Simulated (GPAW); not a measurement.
# zinc-blende (ZnSe)₁₋ₓ(BeSe)ₓ at x = 0.75: the Se K absorption edge, part 2 of 2

What does the Se K edge look like in zinc-blende (ZnSe)₁₋ₓ(BeSe)ₓ at x = 0.75?

GPAW 26.7.0; X-ray absorption from dipole matrix elements to empty bands, plane-wave PAW LDA.

So far. Step 3 (The field without a hole): The mesh shows a gap of 2.55 eV. The excited electron is kept all the same, so that all members of the series, with or without a gap, are treated alike.

## 5. Spectrum with XCH, Se atom 2

The holes are 7.5 Å apart. In GPAW the data set carries the hole's charge, so charge=0 means a charged cell and charge=-1 a neutral one. The excited electron is kept in the cell, where it fills the lowest empty states and screens the hole. After the field has converged, empty bands are computed with the density fixed and the dipole matrix elements are summed.

The absorber has 3 Be at 2.25 Å and 1 Zn at 2.39 Å (distorted tetrahedral).

xas.py reads:

```python
import numpy as np
from ase import Atoms
from ase.parallel import parprint, paropen
from gpaw import GPAW, PW, FermiDirac, Mixer, MixerDif, setup_paths
from gpaw.test import gen
setup_paths.insert(0, '.')
gen('Se', name='fch1s', xcname='LDA', corehole=(1, 0, 1), write_xml=True)
from gpaw.mpi import world
world.barrier()

atoms = Atoms('BeSeZnSeBeSeBeSeBeSeBeSeZnSeBeSe',
    cell=[[0, 5.27125, 5.27125],
     [5.27125, 0, 5.27125],
     [5.27125, 5.27125, 0]],
    scaled_positions=[[0.0022448, 0.9988762, 0.0002408],
     [0.1302413, 0.1310022, 0.1091273],
     [0.9983079, 0.998581, 0.5017692],
     [0.1311533, 0.1289637, 0.6310118],
     [0.9991264, 0.5004157, 0.9990358],
     [0.1086219, 0.6297056, 0.1298199],
     [0.0001302, 0.4981912, 0.4988142],
     [0.130185, 0.6065079, 0.6300184],
     [0.4993393, 0.0009435, 0.0000852],
     [0.6326784, 0.1064069, 0.1305511],
     [0.500238, 0.998868, 0.4995682],
     [0.6063419, 0.1307572, 0.6309699],
     [0.501102, 0.4983392, 0.0004081],
     [0.6300349, 0.6315767, 0.130541],
     [0.4994319, 0.5000045, 0.4997235],
     [0.6308851, 0.6294955, 0.6078518]],
    pbc=True)
atoms.calc = calc = GPAW(legacy_gpaw=True, mode=PW(400, force_complex_dtype=True), xc='LDA', setups={1: 'fch1s'},
    kpts={'size': (3, 3, 3), 'gamma': True}, occupations=FermiDirac(0.04),
    charge=-1, mixer=Mixer(0.1, 5, 50), maxiter=150,
    convergence={'density': 0.0001, 'eigenstates': 1e-6}, txt='scf.txt')
energy = atoms.get_potential_energy() + calc.get_reference_energy()
ef = calc.get_fermi_level()
out = dict(energy=energy, fermi=ef, forces=atoms.get_forces().tolist())
parprint(f'all-electron energy {energy:.4f} eV, Fermi level {ef:.4f} eV')
ev = np.array([[calc.get_eigenvalues(k, s) for k in range(len(calc.get_ibz_k_points()))] for s in range(calc.get_number_of_spins())])
out['homo'], out['lumo'], out['counts'] = ev[ev < ef].max(), ev[ev > ef].min(), sorted(set((ev < ef).sum((0, 2)).tolist()))
out['filled'] = (ev[:, 0] < ef).sum(1).tolist()

from ase.units import Ha
from gpaw.xas import dipole_matrix_elements
nb = int(calc.get_number_of_electrons() / 2) + 151
top, nb = nb, nb + 8 + nb // 12
nscf = calc.fixed_density(kpts={'size': (4, 4, 4), 'gamma': True}, nbands=nb,
    convergence={'bands': top, 'eigenstates': 5e-3}, maxiter=60, txt='nscf.txt')
cell = atoms.cell.array
ops = [cell.T @ U.T @ np.linalg.inv(cell.T) for U in nscf.wfs.kd.symmetry.op_scc]
filled = [42]  # bands filled in the ground state, by spin
E = np.arange(-6, 30, 0.1)
fwhm = np.interp(E, [4, 25], [2.33, 3.5])
Y, X, zero, highest = 0, 0, 1e9, 1e9
for spin in range(nscf.get_number_of_spins()):
    wfs = nscf.wfs
    mine = wfs.bd.get_slice()  # this rank's bands
    A = dipole_matrix_elements(wfs.setups[1])
    eps = np.zeros((wfs.kd.nibzkpts, nb))
    d = np.zeros((3, A.shape[1], wfs.kd.nibzkpts, nb), complex)
    for kpt in wfs.kpt_u:
        if kpt.s == spin and 1 in kpt.P_ani:
            eps[kpt.k, mine] = kpt.eps_n * Ha
            d[:, :, kpt.k, mine] = (kpt.weight * wfs.nspins / 2) ** 0.5 * np.inner(A, kpt.P_ani[1])
    world.sum(eps)
    world.sum(d)
    T = np.einsum('amkn,bmkn->abkn', d, d.conj()).real
    T = sum(np.einsum('ai,ijkn,bj->abkn', R, T, R) for R in ops) / len(ops)
    empty = np.ones_like(eps, bool) & (np.arange(nb) >= filled[spin])
    zero, highest = min(zero, eps[empty].min()), min(highest, eps[:, top - 1].min())
    lines = [(eps, T, empty)] if spin == 0 else lines + [(eps, T, empty)]
for eps, T, empty in lines:
    f = np.einsum('aakn->akn', T).reshape(3, -1)
    x = eps.ravel() - zero
    w = np.interp(x, E, fwhm) / 2.35482
    g = np.exp(-0.5 * ((E[:, None] - x) / w) ** 2) / (w * (2 * np.pi) ** 0.5)
    Y = Y + (f * empty.ravel()) @ g.T
    X = X + (f * ~empty.ravel()) @ g.T
out.update(E=E.round(2).tolist(), xas=Y.tolist(), xes=X.tolist(), zero=zero, valid=highest - zero, nk=len(eps), nb=nb)
for i in range(0, len(E), 10):
    parprint(f'{E[i]:7.2f}', *(f'{v:10.3e}' for v in Y[:, i]))
import json
with paropen('out.json', 'w') as f:
    json.dump(out, f)
```

Run with:

```sh
> OMP_NUM_THREADS=1 mpirun -n 4 gpaw python xas.py
```

Numbers of over 12 decimals in the logs are rounded to 6 here.

What it wrote:

```text
Input parameters:
  charge: -1
  convergence: {density: 0.0001,
                eigenstates: 1e-06}
  kpts: {gamma: True,
         size: (3, 3, 3)}
  maxiter: 150
  mixer: {backend: pulay,
          beta: 0.1,
          method: separate,
          nmaxold: 5,
          weight: 50}
  mode: {ecut: 400.0,
         force_complex_dtype: True,
         name: pw}
  occupations: {fixmagmom: False,
                name: fermi-dirac,
                width: 0.04}
  setups: {1: fch1s}

Initialize ...

[... PAW data sets ...]

Reference energy: -615391.140657  # eV

Spin-paired calculation

[... convergence settings ...]
Symmetries present (total): 1
  [... symmetry matrices ...]

27 k-points: 3 x 3 x 3 Monkhorst-Pack grid
14 k-points in the irreducible part of the Brillouin zone
       k-points in crystal coordinates                weights
   0:     0.00000000    0.00000000    0.00000000          1/27
   1:     0.00000000    0.00000000    0.33333333          2/27
   2:     0.00000000    0.33333333   -0.33333333          2/27
   3:     0.00000000    0.33333333    0.00000000          2/27
   4:     0.00000000    0.33333333    0.33333333          2/27
   5:     0.33333333   -0.33333333   -0.33333333          2/27
   6:     0.33333333   -0.33333333    0.00000000          2/27
   7:     0.33333333   -0.33333333    0.33333333          2/27
   8:     0.33333333    0.00000000   -0.33333333          2/27
   9:     0.33333333    0.00000000    0.00000000          2/27
          ...
  13:     0.33333333    0.33333333    0.33333333          2/27

Wave functions: Plane wave expansion
  Cutoff energy: 400.000 eV
  Number of coefficients (min, max): 5209, 5365
  Pulay-stress correction: 0.000000 eV/Ang^3 (de/decut=0.000000)
  Using FFTW library
  Wavefunction extrapolation:
    Improved wavefunction reuse through dual PAW basis

Occupation numbers: Fermi-Dirac:
  width: 0.0400  # eV

Eigensolver
   Davidson(niter=2)

Densities:
  Coarse grid: 35*35*35 grid
  Fine grid: 70*70*70 grid
  Total Charge: 0.000000

Density mixing:
  Method: separate
  Backend: pulay
  Linear mixing parameter: 0.1
  old densities: 5
  Width of damping distribution: 1.1
  Damping of long wavelength oscillations: 50

[... Hamiltonian set-up ...]
Number of atoms: 16
Number of atomic orbitals: 74
Number of bands in calculation: 55
Number of valence electrons: 85
Bands to converge: occupied

... initialized

Initializing position-dependent things.

Density initialized from atomic densities
Creating initial wave functions:
  55 bands from LCAO basis set

                               Zn

                                 Be

                              Be
                           Se
                   Se
                       Be
                     Se
               Zn
             Se          Se
                  SeBe
         Be           Be
                   Se

           Se

Atomic positions and initial magnetic moments

Positions:
   0 Be     5.266595    0.013102    5.277159    ( 0.0000,  0.0000,  0.0000)
   1 Se     1.265783    1.261772    1.377080    ( 0.0000,  0.0000,  0.0000)
   2 Zn     7.908721    7.907281   10.526101    ( 0.0000,  0.0000,  0.0000)
   3 Se     4.006021    4.017563    1.371142    ( 0.0000,  0.0000,  0.0000)
   4 Be     7.903984   10.532812    7.904461    ( 0.0000,  0.0000,  0.0000)
   5 Se     4.003649    1.256886    3.891909    ( 0.0000,  0.0000,  0.0000)
   6 Be     5.255465    2.630061    2.626777    ( 0.0000,  0.0000,  0.0000)
[...]
13 Se     4.017313    4.009186    6.650270    ( 0.0000,  0.0000,  0.0000)
  14 Be     5.269816    5.266798    5.268279    ( 0.0000,  0.0000,  0.0000)
  15 Se     6.522367    6.529692    6.643781    ( 0.0000,  0.0000,  0.0000)

Unit cell:
           periodic     x           y           z      points  spacing
  1. axis:    yes    0.000000    5.271250    5.271250    35     0.1739
  2. axis:    yes    5.271250    0.000000    5.271250    35     0.1739
  3. axis:    yes    5.271250    5.271250    0.000000    35     0.1739

  Lengths:   7.454673   7.454673   7.454673
  Angles:   60.000000  60.000000  60.000000

Effective grid spacing dv^(1/3) = 0.1898

iter:   1   -84.778314
iter:   2   -84.035695   -0.79  -1.09
iter:   3   -82.583831   -1.15  -1.14
iter:   4   -82.539094   -1.88  -1.39
iter:   5   -82.467640   -2.29  -1.50
iter:   6   -82.451273   -2.85  -2.03
iter:   7   -82.441327c  -3.21  -2.18
iter:   8   -82.439490c  -4.05  -2.51
iter:   9   -82.438028c  -3.97  -2.58
iter:  10   -82.437809c  -5.04  -3.12
iter:  11   -82.437752c  -5.60  -3.32
iter:  12   -82.437659c  -5.17  -3.43
iter:  13   -82.437688c  -5.99  -3.76
iter:  14   -82.437667c  -6.54c -3.89
iter:  15   -82.437671c  -7.03c -4.17c

Converged after 15 iterations.

Dipole moment: (-32.613729, -32.657567, -32.443014) |e|*Ang

Energy contributions relative to reference atoms: (reference = -615391.140657)

Kinetic:       +121.591564
Potential:     -111.160291
External:        +0.000000
XC:             -92.128662
Entropy (-ST):   -0.025280
Local:           -0.727642
SIC:             +0.000000
--------------------------
Free energy:    -82.450311
Extrapolated:   -82.437671

Showing only first 2 kpts
 Kpt  Band  Eigenvalues  Occupancy
  0    40      4.42255    2.00000
  0    41      4.43309    2.00000
  0    42      6.60210    2.00000
  0    43      6.93281    1.99998

  1    40      4.16452    2.00000
  1    41      4.16715    2.00000
  1    42      7.30094    1.80307
[...]
Fermi level: 7.38951

No gap
No difference between direct/indirect transitions

Forces in eV/Ang:
  0 Be   -0.69515   -0.70521   -0.72037
  1 Se   -0.23517   -0.22927    0.22669
  2 Zn    0.68340    0.69113   -0.68791
  3 Se    0.10821    0.09570    0.05778
  4 Be    0.70420   -0.68213    0.70086
  5 Se   -0.01339    0.03733    0.00726
  6 Be    0.04468    0.00526   -0.01834
[...]
13 Se   -0.02968   -0.01048   -0.04400
 14 Be    0.02381    0.02782    0.00131
 15 Se    0.01717    0.01113   -0.01447
Scalar-relativistic atomic LDA calculation for Se (Selenium, Z=34)
Core hole in 1s state (1s occupation: 1.0)
600 radial gridpoints.
|------------------------------------------------|
|------------------------------------------------|
[... the atom generator's iteration count ...]

Energy contributions:
-------------------------
Kinetic:    +1992.176532
XC:           -74.936171
Potential:  -3877.301897
-------------------------
Total:      -1960.061536

state      eigenvalue         ekin         rmax
-----------------------------------------------
1s^1.0 :  -473.814066   594.491378        0.029
2s^2.0 :   -62.777713   119.273514        0.162
2p^6.0 :   -56.419235   117.661311        0.128
3s^2.0 :    -8.945456    28.579454        0.490
3p^6.0 :    -6.765340    26.386029        0.482
3d^10.0:    -2.900021    21.587394        0.429
4s^2.0 :    -1.105925     4.504829        1.414
4p^4.0 :    -0.649487     3.202895        1.619
-----------------------------------------------
(units: Bohr and Hartree)

Generating PAW setup
Kinetic energy of the core from tauc = 1992.701229521997
Cutoffs:
rc(s)=1.600
rc(p)=1.900
rc(d)=1.600
rc(vbar)=1.440
rc(comp)=1.600
rc(nct)=1.900

Kinetic energy of the core states: 1970.355293
Charge: 1.0
Core electrons: 27.0
Valence electrons: 6.0
Pseudo-core charge: 0.688517
Shape function alpha=3.906
Pseudo-electron charge 7.123653
state    eigenvalue         norm
--------------------------------
4s(2) :    -1.105925     1.147115
*s    :    -0.105925
4p(4) :    -0.649487     1.035227
*p    :     0.350513
*d    :     0.000000
--------------------------------

Diagonalizing with gridspacing h=0.050

state   all-electron     PAW
-------------------------------
4s:      -1.105925    -1.106630
4p:      -0.649487    -0.650084
*d:                   -0.134651
*f:                   -0.017877
-------------------------------
all-electron energy -615473.5783 eV, Fermi level 7.3895 eV
[...]
27.00  7.509e-08  7.502e-08  7.495e-08
  28.00  7.718e-08  7.710e-08  7.708e-08
  29.00  8.046e-08  8.031e-08  8.028e-08
```

Run time: 4.2 min. Hardware: 4 MPI ranks of Arm Neoverse V1, shared host; peak memory 0.6 GiB.

The Se K spectrum, Se atom 2, excited-electron core hole (neutral cell) (energy from the bottom of the conduction band, which holds the excited electron; intensity scaled to a mean of 1 over the first 20 eV):

```
E (eV)  intensity
  -2.0       0.00
  -1.0       0.03
   0.0       0.17
   1.0       0.57
   2.0       1.08
   3.0       1.49
   4.0       1.67
   5.0       1.52
   6.0       1.43
   7.0       1.40
   8.0       1.25
   9.0       1.13
  10.0       0.98
  11.0       0.86
  12.0       0.83
  13.0       0.80
  14.0       0.74
  15.0       0.70
  16.0       0.70
  17.0       0.74
  18.0       0.77
  19.0       0.78
  20.0       0.77
  21.0       0.74
  22.0       0.73
  23.0       0.75
  24.0       0.77
  25.0       0.77
  26.0       0.76
```

Main maxima below 26 eV (height): 4.0 eV (1.67) and 19.0 eV (0.78). A K edge sees empty p states on the absorber.

The energy difference (zero at 12673 eV) isn't read as a photon energy: for so heavy an absorber the terms left out (the hole's spin, the functional's error) amount to tens of eV or more.

## 6. Cell without a hole, the energy reference

The absorbing element, whose data set is made anew, changes for the next run, so it gets a reference energy of its own.

scf.py reads:

```python
import numpy as np
from ase import Atoms
from ase.parallel import parprint, paropen
from gpaw import GPAW, PW, FermiDirac, Mixer, MixerDif, setup_paths
from gpaw.test import gen
setup_paths.insert(0, '.')
gen('Zn', name='nch1s', xcname='LDA', corehole=(1, 0, 0), write_xml=True)
from gpaw.mpi import world
world.barrier()

atoms = Atoms('BeSeZnSeBeSeBeSeBeSeBeSeZnSeBeSe',
    cell=[[0, 5.27125, 5.27125],
     [5.27125, 0, 5.27125],
     [5.27125, 5.27125, 0]],
    scaled_positions=[[0.0022448, 0.9988762, 0.0002408],
     [0.1302413, 0.1310022, 0.1091273],
     [0.9983079, 0.998581, 0.5017692],
     [0.1311533, 0.1289637, 0.6310118],
     [0.9991264, 0.5004157, 0.9990358],
     [0.1086219, 0.6297056, 0.1298199],
     [0.0001302, 0.4981912, 0.4988142],
     [0.130185, 0.6065079, 0.6300184],
     [0.4993393, 0.0009435, 0.0000852],
     [0.6326784, 0.1064069, 0.1305511],
     [0.500238, 0.998868, 0.4995682],
     [0.6063419, 0.1307572, 0.6309699],
     [0.501102, 0.4983392, 0.0004081],
     [0.6300349, 0.6315767, 0.130541],
     [0.4994319, 0.5000045, 0.4997235],
     [0.6308851, 0.6294955, 0.6078518]],
    pbc=True)
atoms.calc = calc = GPAW(legacy_gpaw=True, mode=PW(400, force_complex_dtype=True), xc='LDA', setups={2: 'nch1s'},
    kpts={'size': (3, 3, 3), 'gamma': True}, occupations=FermiDirac(0.02),
    charge=0, mixer=Mixer(0.1, 5, 50), maxiter=150,
    convergence={'density': 0.0001, 'eigenstates': 1e-6}, txt='scf.txt')
energy = atoms.get_potential_energy() + calc.get_reference_energy()
ef = calc.get_fermi_level()
out = dict(energy=energy, fermi=ef, forces=atoms.get_forces().tolist())
parprint(f'all-electron energy {energy:.4f} eV, Fermi level {ef:.4f} eV')
ev = np.array([[calc.get_eigenvalues(k, s) for k in range(len(calc.get_ibz_k_points()))] for s in range(calc.get_number_of_spins())])
out['homo'], out['lumo'], out['counts'] = ev[ev < ef].max(), ev[ev > ef].min(), sorted(set((ev < ef).sum((0, 2)).tolist()))
out['filled'] = (ev[:, 0] < ef).sum(1).tolist()
import json
with paropen('out.json', 'w') as f:
    json.dump(out, f)
```

Run with:

```sh
> OMP_NUM_THREADS=1 mpirun -n 4 gpaw python scf.py
```

What it wrote:

```text
Input parameters:
  convergence: {density: 0.0001,
                eigenstates: 1e-06}
  kpts: {gamma: True,
         size: (3, 3, 3)}
  maxiter: 150
  mixer: {backend: pulay,
          beta: 0.1,
          method: separate,
          nmaxold: 5,
          weight: 50}
  mode: {ecut: 400.0,
         force_complex_dtype: True,
         name: pw}
  occupations: {fixmagmom: False,
                name: fermi-dirac,
[...]
*s    :     0.771506
4p(0) :    -0.045217     1.008310
*p    :     0.954783
3d(10):    -0.383140     0.154691
*d    :     0.616860
--------------------------------

Diagonalizing with gridspacing h=0.050

state   all-electron     PAW
-------------------------------
4s:      -0.228494    -0.228671
4p:      -0.045217    -0.045275
3d:      -0.383140    -0.383726
*f:                    0.072913
-------------------------------
all-electron energy -628146.6149 eV, Fermi level 5.5562 eV
[key lines of the parts left out:]
Converged after 16 iterations.
Dipole moment: (-31.534889, -31.576578, -31.521461) |e|*Ang
Free energy:    -74.291697
Fermi level: 5.55618
```

Run time: 45 s. Hardware: 4 MPI ranks; peak memory 0.3 GiB.

Reference energy: -628146.615 eV with the cores included.

## 7. Spectrum with XCH, Zn atom 3

The holes are 7.5 Å apart. The excited electron is kept in the cell, where it fills the lowest empty states and screens the hole. After the field has converged, empty bands are computed with the density fixed and the dipole matrix elements are summed.

The absorber has 4 Se at 2.39 Å (tetrahedral).

Edit xas.py of step 5 so:

```diff
@@ -6,3 +6,3 @@
 setup_paths.insert(0, '.')
-gen('Se', name='fch1s', xcname='LDA', corehole=(1, 0, 1), write_xml=True)
+gen('Zn', name='fch1s', xcname='LDA', corehole=(1, 0, 1), write_xml=True)
 from gpaw.mpi import world
@@ -31,3 +31,3 @@
     pbc=True)
-atoms.calc = calc = GPAW(legacy_gpaw=True, mode=PW(400, force_complex_dtype=True), xc='LDA', setups={1: 'fch1s'},
+atoms.calc = calc = GPAW(legacy_gpaw=True, mode=PW(400, force_complex_dtype=True), xc='LDA', setups={2: 'fch1s'},
     kpts={'size': (3, 3, 3), 'gamma': True}, occupations=FermiDirac(0.04),
@@ -53,3 +53,3 @@
 E = np.arange(-6, 30, 0.1)
-fwhm = np.interp(E, [4, 25], [2.33, 3.5])
+fwhm = np.interp(E, [4, 25], [1.67, 3.5])
 Y, X, zero, highest = 0, 0, 1e9, 1e9
@@ -58,3 +58,3 @@
     mine = wfs.bd.get_slice()  # this rank's bands
-    A = dipole_matrix_elements(wfs.setups[1])
+    A = dipole_matrix_elements(wfs.setups[2])
     eps = np.zeros((wfs.kd.nibzkpts, nb))
@@ -62,5 +62,5 @@
     for kpt in wfs.kpt_u:
-        if kpt.s == spin and 1 in kpt.P_ani:
+        if kpt.s == spin and 2 in kpt.P_ani:
             eps[kpt.k, mine] = kpt.eps_n * Ha
-            d[:, :, kpt.k, mine] = (kpt.weight * wfs.nspins / 2) ** 0.5 * np.inner(A, kpt.P_ani[1])
+            d[:, :, kpt.k, mine] = (kpt.weight * wfs.nspins / 2) ** 0.5 * np.inner(A, kpt.P_ani[2])
     world.sum(eps)
```

Run with:

```sh
> OMP_NUM_THREADS=1 mpirun -n 4 gpaw python xas.py
```

What it wrote:

```text
Input parameters:
  charge: -1
  convergence: {density: 0.0001,
                eigenstates: 1e-06}
  kpts: {gamma: True,
         size: (3, 3, 3)}
  maxiter: 150
  mixer: {backend: pulay,
          beta: 0.1,
          method: separate,
          nmaxold: 5,
          weight: 50}
  mode: {ecut: 400.0,
         force_complex_dtype: True,
         name: pw}
  occupations: {fixmagmom: False,
[...]
*d    :    -0.035193
--------------------------------

Diagonalizing with gridspacing h=0.050

state   all-electron     PAW
-------------------------------
4s:      -0.603317    -0.603615
4p:      -0.343743    -0.343956
3d:      -1.035193    -1.035651
*f:                   -0.018332
-------------------------------
all-electron energy -618473.0787 eV, Fermi level 7.3319 eV
[...]
28.00  1.436e-07  1.436e-07  1.436e-07
  29.00  1.473e-07  1.472e-07  1.472e-07
[key lines of the parts left out:]
Converged after 15 iterations.
Dipole moment: (-31.635993, -31.674137, -31.651445) |e|*Ang
Free energy:    -80.434791
Fermi level: 7.33192
```

Run time: 4.3 min. Hardware: 4 MPI ranks; peak memory 0.6 GiB; 17 min of CPU time.

The Zn K spectrum, Zn atom 3, excited-electron core hole (neutral cell) (energy from the bottom of the conduction band, which holds the excited electron; intensity scaled to a mean of 1 over the first 20 eV):

```csv
E (eV),intensity
-2.0,0.00
-1.0,0.00
0.0,0.07
1.0,0.36
2.0,0.79
3.0,1.41
4.0,1.83
5.0,1.44
6.0,1.12
7.0,1.08
8.0,0.98
9.0,0.76
10.0,0.78
11.0,1.02
12.0,1.38
13.0,1.54
14.0,1.24
15.0,0.90
16.0,0.76
17.0,0.69
18.0,0.67
19.0,0.72
20.0,0.78
21.0,0.76
22.0,0.73
23.0,0.75
24.0,0.80
25.0,0.82
26.0,0.84
27.0,0.84
```

Main maxima below 26 eV (height): 4.0 eV (1.83), 12.8 eV (1.55) and 20.2 eV (0.78). 

The total-energy difference is 9673.54 eV. One term is added: -30.82 eV, since the hole is spin-paired here and a spin-polarised one costs that much less in the free atom (computed apart). The photon energy is then 9642.72 eV. The tabulated edge of the element is 9659 eV. The functional leaves an error in such absolute values: in the free atom LDA prices this hole 19.1 eV below PBE (computed apart), and PBE is itself good to a few eV.

## 8. Summary of results

| Quantity | Value |
| --- | --- |
| absorber and edge | Se K, atom 2 of the ground-state input (counted from 1) |
| surroundings | 3 Be at 2.25 Å and 1 Zn at 2.39 Å (distorted tetrahedral) |
| highest intensity below 24 eV | 4.0 eV above the zero, height 1.67 |

The Se K edge of atom 2, with 3 Be at 2.25 Å and 1 Zn at 2.39 Å (distorted tetrahedral), has its highest intensity of the first 24 eV at 4.0 eV above the zero, 1.7 times the mean level of the first 20 eV (Gaussian full width 2.33 eV up to 4 eV, rising linearly to 3.5 eV at 25 eV). The script folds with a Gaussian, whereas the core hole's own line is a Lorentzian, so the onset is too steep and the first peak too high. Lifetime broadening is put in by hand, and intensities beyond about 20 eV depend on it and on the partial waves; weight that the partial waves miss at high energy is lost.

[Banner, clock and machine lines of the logs are left out without a mark of their own.]

[Logs are printed without paths, hosts, clocks, repeated set-up lines and the standing remarks that a program may print on its own settings, such as how far it seeks lower states.]

[Hosts, paths, dates, database ids (printed as entryN), source tags and the programs' standing remarks are cut or masked in the printed files.]

[Lists of maxima count a maximum above −3 eV only where it reaches 4 % of the highest in the window and stands out from its surroundings by 2 % of it (1.5 % where it reaches 55 %); shoulders and weaker maxima are passed over, and of the rest the first, up to two pre-edge ones and the few strongest are named.]
